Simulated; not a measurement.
# 1T-NiSeTe monolayer in a perpendicular field

Aim: how the 1T-NiSeTe monolayer screens a field along its normal, and what the field does to its bands. A positive field points along +c.

Calculated with an electronic-structure code; plane-wave DFT, PBE-D3(BJ), built-in PAW (set soft_1); PAW set soft_1.

## Step 1: Starting point

The cell holds 3 atoms: 1 Te, 1 Ni and 1 Se. Cell: a = 3.665 Å, b = 3.665 Å, c = 35.751 Å, α = 90.0°, β = 90.0°, γ = 120.0°. Vacuum lies along c.

## Step 2: Relaxation

The starting cell is a guess, so the in-plane lattice and the atoms are relaxed first, with the slab cut off from its images along the normal.

The input, input.yaml:

```yaml
crystal:
  lattice:
    - [3.665, 0.0, 0.0]
    - [-1.8325, 3.1739831049, 0.0]
    - [0.0, 0.0, 35.750884165]
  atoms:
    - { symbol: Te, position: [0.6666666667, 0.3333333333, 0.4671213143] }
    - { symbol: Ni, position: [0.0, 0.0, 0.5051957145] }
    - { symbol: Se, position: [0.3333333333, 0.6666666667, 0.5328786857] }
  periodic: [true, true, false]
kpoints:
  mp_grid: { grid: [12, 12, 1] }
hamiltonian:
  xc: pbe
  dispersion: d3bj
  pseudopotentials: { kind: paw, paw: { folder: soft_1 } }
scf:
  occupations: { method: fermi_dirac, width: 0.05 }
  convergence: { dr2_threshold: 1.0e-09 }
relax:
  f_tol: 0.004
  max_steps: 90
  cell: {}
output:
  write_potential: true
  write_density: true
  volumetric_format: npy
```

Run with:

```sh
$ dft run input.yaml --threads 2 --pin off --max-ram 3072MiB --backend cpu --events-out ev --progress --plain --runs-dir out
```

Numbers of over 12 decimals in the logs are rounded to 6 here.

The program printed:

```text
Warning: relax.cell: scf.convergence.dr2_threshold = 1e-9 eV is looser than the 1.96664130923e-10 eV advised for a relaxation that steers and ends on the stress (1e-10 eV for each atom of the cell: 3, times the square of relax.cell.stress_2d_tol = 0.05 N/m over 12.4 Å (the atoms' height at the walk's start and 5 Å past either face), 4.048e-2 GPa, over a crystal's default 0.05). What an SCF threshold leaves in a stress goes as its square root, and in the free energy as the threshold itself, and one threshold admits the most on a small cell: [figures from the program's tests cut] Set scf.convergence.dr2_threshold to 1.96664130923e-10 eV or tighter. [rest of the remark cut]
Engine: dft, aarch64-unknown-linux-gnu
Pseudopotentials: kind: paw
Pseudopotential: Te, paw, valence charge 16, recommended cutoff 420 eV (normal), soft_1/Te.paw
Pseudopotential: Ni, paw, valence charge 18, recommended cutoff 420 eV (normal), soft_1/Ni.paw
Pseudopotential: Se, paw, valence charge 16, recommended cutoff 420 eV (normal), soft_1/Se.paw
Functional definition: PBE
  parameter kappa = 0.804
  parameter beta = 0.066725
  exchange = pbe_x(kappa = kappa, mu = beta*pi^2/3)
  correlation = pbe_c(beta = beta)
Crystal: 3 atoms, lattice volume = 415.877 Å³
Basis set: ecut = 420 eV, 8099 PW (Γ), exchange–correlation on 50×50×480 points (8 copies of the dense FFT grid, shifted against one another)
Bands: 30, of which v1, the nominal top of the filled ones, is band 25 counted from 1 (24 counted from 0)
Symmetry: 6 space group operations
Space group: P3m1 (ITA 156), of the structure as read, at distance tolerance 7.5e-5 Å
k-points: 19 of 144 (time reversal used)
Non-local potential: Te, projectors of the file, l = 0: 2, l = 1: 2, l = 2: 2, l = 3: 1
Non-local potential: Ni, projectors of the file, l = 0: 3, l = 1: 2, l = 2: 3, l = 3: 1
Non-local potential: Se, projectors of the file, l = 0: 2, l = 1: 2, l = 2: 3, l = 3: 1
PAW form: soft (Blöchl's): semilocal exchange-correlation on the pseudo side does not see the compensation charge
PAW one-centre angular grid: Te, 590 points (default); XC on 64 Gauss nodes
PAW one-centre angular grid: Ni, 590 points (default); XC on 64 Gauss nodes
PAW one-centre angular grid: Se, 590 points (default); XC on 64 Gauss nodes
Initial density: superposition of atomic densities (neutral atoms: chi_scale 0, normalization atom)
Initial wavefunctions: pseudopotential atomic-orbital guess
Functional: x = pbe(κ = 0.804, μ = 0.219515), c = pbe(β = 0.066725)
SCF iter   1: F=—  HF=-18291.909230 eV  |F-HF|=—  |Δ(HF+E_count)|=         —  Δρ=5.35e-2  dr2=1.60e1  ethr=3.10e-3  ⟨swp⟩=16.5  Hψ=4291  notcnv=0
preconditioner: auto → LDOS  [metal: Δε(μ)=0.024 eV  Ē_g=9.442 eV  σ=0.050 eV  W_gap=0.12  n_scr=20 (ndim 8)  ℏωp=8.5 eV  f_vac=0.818  D(μ)=2.73/eV (n_scr^D=12)  β→1.0]
SCF iter   2: F=—  HF=-18289.976561 eV  |F-HF|=—  |Δ(HF+E_count)|=    1.93e0  Δρ=2.04e-2  dr2=1.13e0  ethr=3.10e-3  ⟨swp⟩=5.1  Hψ=1415  notcnv=0  defer=1
SCF iter   3: F=—  HF=-18290.293469 eV  |F-HF|=—  |Δ(HF+E_count)|=   3.17e-1  Δρ=2.45e-2  dr2=2.09e0  ethr=2.27e-3  ⟨swp⟩=4.7  Hψ=1578  notcnv=0  defer=1
SCF iter   4: F=—  HF=-18290.095944 eV  |F-HF|=—  |Δ(HF+E_count)|=   1.98e-1  Δρ=6.35e-3  dr2=1.35e-1  ethr=2.27e-3  ⟨swp⟩=4.3  Hψ=1152  notcnv=0  defer=1
SCF iter   5: F=—  HF=-18290.080025 eV  |F-HF|=—  |Δ(HF+E_count)|=   1.59e-2  Δρ=1.34e-3  dr2=6.70e-3  ethr=2.70e-4  ⟨swp⟩=3.7  Hψ=1077  notcnv=0  defer=1
SCF iter   6: F=—  HF=-18290.080173 eV  |F-HF|=—  |Δ(HF+E_count)|=   1.47e-4  Δρ=3.43e-4  dr2=6.21e-4  ethr=1.34e-5  ⟨swp⟩=4.7  Hψ=1330  notcnv=0  defer=1
SCF iter   7: F=—  HF=-18290.080165 eV  |F-HF|=—  |Δ(HF+E_count)|=   8.01e-6  Δρ=9.46e-5  dr2=3.44e-5  ethr=1.24e-6  ⟨swp⟩=3.1  Hψ=1029  notcnv=0  defer=1
SCF iter   8: F=—  HF=-18290.080197 eV  |F-HF|=—  |Δ(HF+E_count)|=   3.16e-5  Δρ=2.78e-5  dr2=4.03e-6  ethr=6.89e-8  ⟨swp⟩=3.4  Hψ=1143  notcnv=0  defer=1
SCF iter   9: F=—  HF=-18290.080254 eV  |F-HF|=—  |Δ(HF+E_count)|=   5.76e-5  Δρ=1.79e-5  dr2=1.11e-6  ethr=8.05e-9  ⟨swp⟩=3.4  Hψ=1026  notcnv=0  defer=1
SCF iter  10: F=—  HF=-18290.080255 eV  |F-HF|=—  |Δ(HF+E_count)|=   1.28e-6  Δρ=4.74e-6  dr2=1.17e-7  ethr=2.22e-9  ⟨swp⟩=2.8  Hψ=927  notcnv=0  defer=1
SCF iter  11: F=—  HF=-18290.080255 eV  |F-HF|=—  |Δ(HF+E_count)|=   3.56e-8  Δρ=8.56e-7  dr2=3.99e-9  ethr=2.34e-10  ⟨swp⟩=2.6  Hψ=909  notcnv=0  defer=1
SCF iter  12: F=-18290.080256 eV  HF=-18290.080256 eV  |F-HF|=1.02e-8  |Δ(HF+E_count)|=   1.09e-8  Δρ=2.43e-7  dr2=2.84e-10  ethr=2.00e-12  ⟨swp⟩=13.1  Hψ=4564  notcnv=0
SCF 1 converged in 12 iterations: F = -18290.080256 eV  dr2 = 2.84e-10
  greatest PAW one-centre occupation: 1.000 electrons in one spin orbital (limit 2), on the Ni atom at site 1 (counted from 0), in its partial waves of l = 1
relax step   1: F+E_penalty+E_count = -18290.08025552 eV  Δ(F+E_penalty+E_count) = +0.000e0 eV  max|allowed force component| = 1.616e0 eV/Å  Δτ_max = 0.0000 Å  P = +2.511 N/m  Ω = 415.877 Å³  fix = [c, alpha, beta]  reactions: c +0.000 N/m  (12 SCF iters, accepted)
Crystal: 3 atoms, lattice volume = 405.688 Å³
Basis set: ecut = 420 eV, 7811 PW (Γ), exchange–correlation on 50×50×480 points (8 copies of the dense FFT grid, shifted against one another)
Initial density: handed on by an earlier stage of this run
Initial wavefunctions: those handed on with the density
iter 1 solved again at ethr=1.69e-4 eV; its pass at ethr=3.10e-3 eV (dr2=8.43e-2 eV) is discarded
SCF iter   1: F=—  HF=-18290.266560 eV  |F-HF|=—  |Δ(HF+E_count)|=         —  Δρ=5.77e-3  dr2=8.50e-2  ethr=1.69e-4  ⟨swp⟩=2.9  Hψ=4190  notcnv=0
preconditioner: auto → LDOS  [metal: Δε(μ)=0.026 eV  Ē_g=8.079 eV  σ=0.050 eV  W_gap=0.13  n_scr=20 (ndim 8)  ℏωp=8.6 eV  f_vac=0.811  D(μ)=1.90/eV (n_scr^D=10)  β→1.0]
SCF iter   2: F=—  HF=-18290.258870 eV  |F-HF|=—  |Δ(HF+E_count)|=   7.69e-3  Δρ=1.65e-3  dr2=1.19e-2  ethr=1.69e-4  ⟨swp⟩=4.4  Hψ=1347  notcnv=0
SCF iter   3: F=—  HF=-18290.261056 eV  |F-HF|=—  |Δ(HF+E_count)|=   2.19e-3  Δρ=1.85e-3  dr2=9.97e-3  ethr=2.39e-5  ⟨swp⟩=3.5  Hψ=1419  notcnv=0
SCF iter   4: F=—  HF=-18290.259839 eV  |F-HF|=—  |Δ(HF+E_count)|=   1.22e-3  Δρ=3.48e-4  dr2=5.35e-4  ethr=1.99e-5  ⟨swp⟩=2.7  Hψ=930  notcnv=0
SCF iter   5: F=—  HF=-18290.259788 eV  |F-HF|=—  |Δ(HF+E_count)|=   5.11e-5  Δρ=2.24e-4  dr2=1.41e-4  ethr=1.07e-6  ⟨swp⟩=3.6  Hψ=1280  notcnv=0
SCF iter   6: F=—  HF=-18290.259813 eV  |F-HF|=—  |Δ(HF+E_count)|=   2.46e-5  Δρ=2.78e-5  dr2=3.72e-6  ethr=2.81e-7  ⟨swp⟩=3.0  Hψ=1044  notcnv=0
[...]
SCF iter   9: F=-18290.270451 eV  HF=-18290.270451 eV  |F-HF|=1.21e-8  |Δ(HF+E_count)|=   3.44e-8  Δρ=4.40e-7  dr2=6.49e-10  ethr=2.00e-12  ⟨swp⟩=11.4  Hψ=4707  notcnv=0
SCF 3 converged in 9 iterations: F = -18290.270451 eV  dr2 = 6.49e-10
relax step   3: F+E_penalty+E_count = -18290.27045083 eV  Δ(F+E_penalty+E_count) = -1.062e-2 eV  max|allowed force component| = 1.335e-1 eV/Å  Δτ_max = 0.0134 Å  P = -0.410 N/m  Ω = 401.803 Å³  energy of the carried Pulay correction = +5.811e-4 eV  fix = [c, alpha, beta]  reactions: c -0.000 N/m  (9 SCF iters, accepted)
[...]
relax step   4: F+E_penalty+E_count = -18290.27230169 eV  Δ(F+E_penalty+E_count) = -1.851e-3 eV  max|allowed force component| = 7.912e-3 eV/Å  Δτ_max = 0.0087 Å  P = +0.039 N/m  Ω = 399.500 Å³  energy of the carried Pulay correction = +6.781e-4 eV  fix = [c, alpha, beta]  reactions: c +0.000 N/m  (9 SCF iters, accepted)
[...]
relax step   5: F+E_penalty+E_count = -18290.27230276 eV  Δ(F+E_penalty+E_count) = -1.064e-6 eV  max|allowed force component| = 2.187e-3 eV/Å  Δτ_max = 0.0004 Å  P = +0.006 N/m  Ω = 399.694 Å³  energy of the carried Pulay correction = +6.700e-4 eV  fix = [c, alpha, beta]  reactions: c +0.000 N/m  (6 SCF iters, accepted)
Initial wavefunctions: pseudopotential atomic-orbital guess (no wavefunctions were taken with the density)
iter 1 solved again at ethr=1.58e-6 eV; its pass at ethr=3.10e-3 eV (dr2=7.89e-4 eV) is discarded
SCF iter   1: F=—  HF=-18290.271662 eV  |F-HF|=—  |Δ(HF+E_count)|=         —  Δρ=2.25e-5  dr2=6.30e-7  ethr=1.58e-6  ⟨swp⟩=6.0  Hψ=6095  notcnv=0
eigensolver tolerance schedule: the retry pair's looser diagonalisation over-reported the residual by 1252.34 of it (diagonalisation noise at 1.76 of the residual, at the tolerance the schedule requests for it); recorded, not acted on — ethr = c·dr2/N_el stays at c = 1.0e-1
preconditioner: auto → LDOS  [metal: Δε(μ)=0.042 eV  Ē_g=8.197 eV  σ=0.050 eV  W_gap=0.21  n_scr=20 (ndim 8)  ℏωp=8.7 eV  f_vac=0.812  D(μ)=1.87/eV (n_scr^D=10)  β→1.0]
SCF iter   2: F=—  HF=-18290.271668 eV  |F-HF|=—  |Δ(HF+E_count)|=   6.05e-6  Δρ=1.64e-4  dr2=7.95e-5  ethr=1.26e-9  ⟨swp⟩=5.5  Hψ=1962  notcnv=0
SCF iter   3: F=—  HF=-18290.271653 eV  |F-HF|=—  |Δ(HF+E_count)|=   1.48e-5  Δρ=3.71e-5  dr2=7.03e-6  ethr=1.26e-9  ⟨swp⟩=3.8  Hψ=1335  notcnv=0
SCF iter   4: F=—  HF=-18290.271661 eV  |F-HF|=—  |Δ(HF+E_count)|=   7.55e-6  Δρ=5.67e-5  dr2=8.23e-6  ethr=1.26e-9  ⟨swp⟩=3.3  Hψ=1295  notcnv=0
SCF iter   5: F=—  HF=-18290.271660 eV  |F-HF|=—  |Δ(HF+E_count)|=   7.95e-7  Δρ=4.77e-6  dr2=1.02e-7  ethr=1.26e-9  ⟨swp⟩=3.0  Hψ=1244  notcnv=0
SCF iter   6: F=—  HF=-18290.271661 eV  |F-HF|=—  |Δ(HF+E_count)|=   9.89e-7  Δρ=9.59e-7  dr2=3.28e-9  ethr=2.03e-10  ⟨swp⟩=2.4  Hψ=837  notcnv=0
iter 7 met the thresholds in force, and the SCF goes on: an eigenvalue changes by 2.73 meV, over its tolerance of 1.21 meV (output.eigenvalues, Limitations)
SCF iter   7: F=-18290.271661 eV  HF=-18290.271661 eV  |F-HF|=1.07e-9  |Δ(HF+E_count)|=   2.71e-7  Δρ=4.76e-7  dr2=7.88e-10  ethr=2.00e-12  ⟨swp⟩=16.7  Hψ=5402  notcnv=0
iter 8 met the thresholds in force, and the SCF goes on: an eigenvalue changes by 2.67 meV, over its tolerance of 1.06 meV (output.eigenvalues, Limitations)
SCF iter   8: F=-18290.271661 eV  HF=-18290.271661 eV  |F-HF|=1.70e-9  |Δ(HF+E_count)|=  1.31e-10  Δρ=1.34e-7  dr2=1.46e-10  ethr=1.58e-12  ⟨swp⟩=9.6  Hψ=3877  notcnv=0
Mixer restart at iter 8: flushing history
SCF iter   9: F=-18290.271661 eV  HF=-18290.271661 eV  |F-HF|=2.24e-8  |Δ(HF+E_count)|=   3.53e-9  Δρ=1.46e-6  dr2=2.30e-8  ethr=1.00e-12  ⟨swp⟩=2.6  Hψ=1046  notcnv=0  κ⁻¹=1.0e0(r=1)
SCF iter  10: F=-18290.271661 eV  HF=-18290.271661 eV  |F-HF|=3.64e-12  |Δ(HF+E_count)|=   1.66e-9  Δρ=1.23e-7  dr2=1.06e-10  ethr=1.00e-12  ⟨swp⟩=10.2  Hψ=4486  notcnv=0
SCF 6 converged in 10 iterations: F = -18290.271661 eV  dr2 = 1.06e-10
relax step   6: F+E_penalty+E_count = -18290.27166129 eV  Δ(F+E_penalty+E_count) = +6.415e-4 eV  max|allowed force component| = 2.191e-3 eV/Å  Δτ_max = 0.0000 Å  P = +0.006 N/m  Ω = 399.694 Å³  fix = [c, alpha, beta]  reactions: c +0.000 N/m  stress off target by 5.72e-3 N/m on what of the cell is left free  SCF on the basis re-selected at this cell (its energy is not comparable with the rows above)  (10 SCF iters)
basis re-selected at this cell: Δ(F+E_penalty+E_count) = +6.415e-4 eV, ΔP = +0.000 N/m vs the last step (what re-selecting the basis moved, of the pressure what is left beyond the Pulay correction that the steps carried, after the strain that the cell walked since its last selection, with what the two solves' SCF thresholds leave and, on support functions, any second-order correction that the steps lacked; it is no m [...]
WARN: The output density's exchange-correlation potential varies sharply where the density is thin. Do not read a vacuum level from v_tot or v_xc, or from such a field of the output density. On a cell that repeats whose density bears no net charge and no dipole along the vacuum's axis use v_es (v_loc + v_h of the components); under efield.dipole_correction with no amplitude use v_es + v_field, which holds any externa [...]
SCF converged after 10 iterations
an eigenvalue changed by more than its tolerance at an iteration that met the thresholds in force, so the SCF went on 2 times, its first undamped step at iteration 8: the last check found none over its tolerance
Free energy (F): -18290.271661 eV
Harris-Foulkes:  -18290.271661 eV  (|F-HF|=3.64e-12)
Internal energy: -18290.257121 eV  (E = F + TS)
E sigma→0 (E₀):  -18290.264391 eV
Entropy (-TS):   -0.014540 eV (-4.847 meV/atom)
Fermi energy:    -4.773197 eV
--- Per-component energies (eV) ---
  E_band       = -1784.335743
  E_kinetic    = 622.994061
  E_local      = -161258.819323  (includes V_loc(G=0)·N_el)
  E_nonlocal   = -406.819170
  E_hartree    = 80388.595135
  E_xc         = -320.388851
  E_vxc        = -337.861905  (∫ρ·V_xc dr)
  E_paw        = -8456.929281  (= ΣΔE_a)
  E_vpaw       = -1181.019099  (= ΣTr[D̂ρ^β])
  E_aug_tail   = 0.000681  (compensation charges beyond the density's cutoff)
  E_ewald      = 71141.993653
  E_disp       = -0.884027  (pairwise vdW)
  E_smearing   = -0.014540  (= −TS)
  E_closure    = -0.000000  (closes the sum)
  Σ components = -18290.271661   (vs F -18290.271661, Δ=0.00e0)
--- Forces (eV/Å), atoms counted from 1 ---
  atom   1  Te     0.00000000     0.00000000     0.00107040
  atom   2  Ni     0.00000000     0.00000000    -0.00219238
  atom   3  Se    -0.00000000     0.00000000     0.00111917
  max |Σ_I F_I| component: 2.81e-6 eV/Å
--- 2D stress c σ (N/m, compression-positive) ---
        0.005722       0.000000       0.000000
        0.000000       0.005722      -0.000000
        0.000000      -0.000000       0.000000
  P = ½ c Tr σ = 0.0057 N/m
--- Band table (eV; the first three rows and the last of 19) ---
  k-point 0: bands = [... 21 lower, -6.6999, -5.5955, -4.3829, -4.3829, -2.8306, -2.8306, -1.0673, -0.1976, ... 1 higher]
  k-point 1: bands = [... 21 lower, -6.7102, -5.5235, -4.8268, -4.5268, -3.3497, -2.9026, -0.9252, -0.0628, ... 1 higher]
  k-point 2: bands = [... 21 lower, -6.8065, -5.7327, -5.2209, -4.9125, -4.2675, -3.0489, -0.5924, 0.2514, ... 1 higher]
  k-point 18: bands = [... 21 lower, -7.7084, -6.9425, -6.4747, -6.3130, -4.7651, -4.0053, 0.0932, 1.6483, ... 1 higher]
  the weakly bound empty levels are not read free of the cell's end (no_gap_told)
--- Relaxed structure (5 steps of the walk, 5 accepted, 1 SCFs on fresh bases) ---
  F+E_penalty+E_count = -18290.27166129 eV   max|allowed force component| = 2.191e-3 eV/Å   (the final SCF, on the basis selected at the relaxed cell)
  cell:  # Å, volume = 399.6938 Å³
    - [3.592982, 0, 0]
    - [-1.796491, 3.111614, 0]
    - [0, 0, 35.750884165]
  atoms:
    - { symbol: Te, position: [0.666667, 0.333333, 0.463237] }
    - { symbol: Ni, position: [-1.936408292349876e-18, -5.53259512099963e-19, 0.503868] }
    - { symbol: Se, position: [0.333333, 0.666667, 0.538091] }
```

It took 92 s on 2 threads of Arm Neoverse V1, shared host; peak memory 0.68 GiB.

This run has no spin polarisation, although Ni can carry a moment.

The steps of the relaxation:

```tsv
step	energy less that of the first step (eV)	largest force component (eV/Å)	volume (Å³)
1	0.0000	1.6156	415.88
2	-0.1796	0.3367	405.69
3	-0.1902	0.1335	401.80
4	-0.1920	0.0079	399.50
5	-0.1920	0.0022	399.69
6*	-0.1914	0.0022	399.69
```

Relaxation steps marked * repeat the geometry before them on a plane-wave basis chosen anew for their cell, so energy and pressure can jump there.

Forces are held to the 6 operations that the run works with; a distortion that breaks them can't arise in this run.

```tsv
cell as run	before	after	change
a (Å)	3.665	3.593	-2.0 %
b (Å)	3.665	3.593	-2.0 %
```

The atoms that moved most (Å, along periodic axes as changes of fractional coordinates times the final cell, across vacuum about the mean position):

```tsv
atom	dx	dy	dz	length
Se3	0.000	0.000	0.186	0.186
Te1	0.000	0.000	-0.139	0.139
Ni2	0.000	0.000	-0.047	0.047
```

Final coordinates:

```xyz
3
Lattice="3.5930 0.0000 0.0000 -1.7965 3.1116 0.0000 0.0000 0.0000 35.7509" Properties=species:S:1:pos:R:3
Te    1.7965    1.0372   16.5611
Ni    0.0000    0.0000   18.0137
Se    0.0000    2.0744   19.2372
```

This step gave:

```yaml
energy_at_zero_smearing: -18290.2644 eV
```

The lattice constant a goes from 3.665 to 3.593 Å.

(Continued in part 2 of 2.)

[Logs are printed without paths, hosts, clocks, repeated set-up lines and the standing remarks that a program may print on its own settings, such as how far it seeks lower states.]

[Hosts, paths, dates, database ids (printed as entryN), source tags and the programs' standing remarks are cut or masked in the printed files.]

[Maps of the electrostatic potential energy from the program leave out the sawtooth potential of an applied field or a dipole correction, so their vacuum need not be flat; planar profiles and work functions include it.]
